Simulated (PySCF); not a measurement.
H4Si2, charge -1, doublet, at the geometry of the source list (a state made from the parent by changing its charge; the spin is typed, not shown lowest), with bond 5-2 at 1.3 times its length; B3LYP/3-21G in PySCF.

Input for PySCF:
```python
from pyscf import gto, scf, dft

mol = gto.M(
    atom='''
Si   -1.08440000   -0.03840000   -0.00870000
Si    1.08440000    0.03840000    0.00870000
H    -1.95470000    1.12440000   -0.08410000
H    -1.87120000   -1.26040000    0.04670000
H     2.21579000   -1.47324000    0.10659000
H     1.87120000    1.26040000   -0.04670000
''',
    basis='3-21g',
    charge=-1,
    spin=1,
    verbose=4,
)

mf = dft.UKS(mol)
mf.xc = 'b3lyp'
mf.diis = False
mf.max_cycle = 100
mf.kernel()
mf.analyze()
```

The log (banner, timings and long lists left out):

```
PySCF version 2.14.0

[INPUT] verbose = 4
[INPUT] num. atoms = 6
[INPUT] num. electrons = 33
[INPUT] charge = -1
[INPUT] spin (= nelec alpha-beta = 2S) = 1
[INPUT] symmetry False subgroup None
[INPUT] Mole.unit = angstrom
[INPUT] Symbol           X                Y                Z      unit          X                Y                Z       unit  Magmom
[...]
nuclear repulsion = 76.8384239898517
number of shells = 22
number of NR pGTOs = 66
number of NR cGTOs = 34
basis = 3-21g
ecp = {}

******** <class 'pyscf.dft.uks.UKS'> ********
method = UKS
initial guess = minao
damping factor = 0
level_shift factor = 0
DIIS disabled
SCF conv_tol = 1e-09
SCF conv_tol_grad = None
SCF max_cycles = 100
direct_scf = True
direct_scf_tol = 1e-13
number electrons alpha = 17  beta = 16
XC library pyscf.dft.libxc version 7.1.2
    S. Lehtola, C. Steigemann, M. J. T. Oliveira, and M. A. L. Marques,  SoftwareX 7, 1–5 (2018)
XC functionals = b3lyp
    P. J. Stephens, F. J. Devlin, C. F. Chabalowski, and M. J. Frisch,  J. Phys. Chem. 98, 11623 (1994)
radial grids:
    Treutler-Ahlrichs [JCP 102, 346 (1995); DOI:10.1063/1.469408] (M4) radial grids

becke partition: Becke, JCP 88, 2547 (1988); DOI:10.1063/1.454033
pruning grids: <function nwchem_prune>
grids dens level: 3
symmetrized grids: False
atomic radii adjust function: <function treutler_atomic_radii_adjust>
small_rho_cutoff = 0
Set gradient conv threshold to 3.16228e-05
tot grids = 77592
init E= -577.734280698542

cycle= 1 E= -578.222798305507  delta_E= -0.489  |g|= 0.112  |ddm|= 1.67
cycle= 2 E= -578.226849354419  delta_E= -0.00405  |g|= 0.0995  |ddm|= 0.409
cycle= 3 E= -578.226682623442  delta_E= 0.000167  |g|= 0.0998  |ddm|= 0.354
cycle= 4 E= -578.22692274121  delta_E= -0.00024  |g|= 0.0981  |ddm|= 0.351
cycle= 5 E= -578.226502695273  delta_E= 0.00042  |g|= 0.0995  |ddm|= 0.353
cycle= 6 E= -578.226717214042  delta_E= -0.000215  |g|= 0.0985  |ddm|= 0.354
cycle= 7 E= -578.226255402875  delta_E= 0.000462  |g|=  0.1  |ddm|= 0.357
cycle= 8 E= -578.226475799413  delta_E= -0.00022  |g|= 0.0994  |ddm|= 0.359
cycle= 9 E= -578.225991638333  delta_E= 0.000484  |g|= 0.101  |ddm|= 0.362
cycle= 10 E= -578.226217947192  delta_E= -0.000226  |g|= 0.101  |ddm|= 0.364
cycle= 11 E= -578.225713420164  delta_E= 0.000505  |g|= 0.103  |ddm|= 0.367
cycle= 12 E= -578.225938475864  delta_E= -0.000225  |g|= 0.102  |ddm|= 0.37
cycle= 13 E= -578.225407800404  delta_E= 0.000531  |g|= 0.104  |ddm|= 0.373
[...]
SCF not converged.
Total Energy =                        -567.212136225800236
[...]
                             alpha | beta                alpha | beta
[...]
To work with the spin densities directly, `use mulliken_meta_spin()` only printing them here.

 ** Mulliken spin pop alpha/beta on meta-lowdin orthogonal AOs **
 ** Mulliken Spin Density (per AO)  **
spin_pop of  0 Si 1s        0.00000
spin_pop of  0 Si 2s       -0.00002
spin_pop of  0 Si 3s        0.00890
spin_pop of  0 Si 4s        0.00620
spin_pop of  0 Si 2px       0.00045
spin_pop of  0 Si 2py      -0.00003
spin_pop of  0 Si 2pz      -0.00003
spin_pop of  0 Si 3px       0.02867
spin_pop of  0 Si 3py       0.00020
spin_pop of  0 Si 3pz       0.00002
spin_pop of  0 Si 4px       0.00229
spin_pop of  0 Si 4py       0.00007
spin_pop of  0 Si 4pz       0.00005
spin_pop of  1 Si 1s       -0.00000
spin_pop of  1 Si 2s        0.00010
spin_pop of  1 Si 3s        0.09115
spin_pop of  1 Si 4s        0.19096
spin_pop of  1 Si 2px       0.00004
spin_pop of  1 Si 2py       0.00000
spin_pop of  1 Si 2pz      -0.00000
spin_pop of  1 Si 3px       0.00325
spin_pop of  1 Si 3py       0.00690
spin_pop of  1 Si 3pz       0.00026
spin_pop of  1 Si 4px       0.63599
spin_pop of  1 Si 4py       0.00518
spin_pop of  1 Si 4pz      -0.00026
spin_pop of  2 H 1s        0.00010
spin_pop of  2 H 2s        0.00000
spin_pop of  3 H 1s        0.00014
spin_pop of  3 H 2s       -0.00000
spin_pop of  4 H 1s        0.00062
spin_pop of  4 H 2s        0.00136
spin_pop of  5 H 1s        0.00093
spin_pop of  5 H 2s        0.01654
 ** Mulliken Spin Density (per atom)  **
spin density of  0 Si =      0.04676
spin density of  1 Si =      0.93356
spin density of  2 H =      0.00010
spin density of  3 H =      0.00013
spin density of  4 H =      0.00198
spin density of  5 H =      0.01747
 ** Mulliken pop alpha/beta on meta-lowdin orthogonal AOs **
 ** Mulliken pop       alpha | beta **
[...]
In total            17.00000 | 16.00000
 ** Mulliken atomic charges   ( Nelec_alpha | Nelec_beta ) **
charge of  0Si =      3.83248  (     5.10714      5.06038 )
charge of  1Si =     -4.73267  (     9.83312      8.89956 )
charge of  2H =      0.99803  (     0.00104      0.00094 )
charge of  3H =      0.99787  (     0.00113      0.00100 )
charge of  4H =     -1.01230  (     1.00714      1.00516 )
charge of  5H =     -1.08340  (     1.05043      1.03297 )

WARN: System has nonzero charge -1; the dipole moment is origin-dependent.
Location of origin: [0. 0. 0.]

Dipole moment(X, Y, Z, Debye): -95.12800, -1.65943, -0.92372
```

The run did not converge; its last values are not results.
